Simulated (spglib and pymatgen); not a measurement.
Space group Pnma (No. 62); a = 7.263 Å, b = 4.594 Å, c = 7.774 Å, α = β = γ = 90.00°

```csv
atom,site,symmetry,x,y,z
Yb,4c,.m.,0.0180,0.2500,0.6942
Sb,4c,.m.,0.1789,0.2500,0.0825
Ir,4c,.m.,0.2988,0.2500,0.4056
```

The cell is strained by -2 % along [110]; perpendicular directions and fractional coordinates are kept.

### Question
Give the symmetry of the changed crystal and its independent sites.

### Answer
Monoclinic, point group 2/m (order 4, from 8), Pearson symbol mP12. Geometry alone; nothing is said of energy. Sites in one of the equivalent settings:

Space group P2₁/c (No. 14); a = 4.568 Å, b = 7.774 Å, c = 7.160 Å, α = γ = 90.00°, β = 91.05°

```csv
atom,site,symmetry,x,y,z
Yb,4e,1,0.2500,0.3058,0.0180
Sb,4e,1,0.2500,0.9175,0.1789
Ir,4e,1,0.7500,0.0944,0.2012
```

Structure: Materials Project mp-1102313, relaxed with DFT. By spglib and pymatgen, symprec 0.01 Å.
